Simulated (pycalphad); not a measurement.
Computed with pycalphad from the COST 507 light-alloy database (1999), at 1 atm. The data set is of 1999 and partly superseded. Amounts are mole fractions of atoms.

Q: Give the equilibrium state of Li-3Cu-84.5Al (at.%) at 625 K.

A: FCC_A1, fraction 0.730, with 0.04 Cu, 94.7 Al at.%; ALCULI_T2, fraction 0.270, with 11.0 Cu, 57.0 Al at.%.

Q: Give the equilibrium state of Li-3Cu-84.5Al (at.%) at 850 K.

A: FCC_A1, fraction 0.612, with 0.48 Cu, 89.3 Al at.%; LIQUID, fraction 0.388, with 7.0 Cu, 76.9 Al at.%.

Database names, with the compositions (at.%) that they take in these runs: ALCULI_T2: Al 57 Li 32 Cu 11. FCC_A1 is fcc.
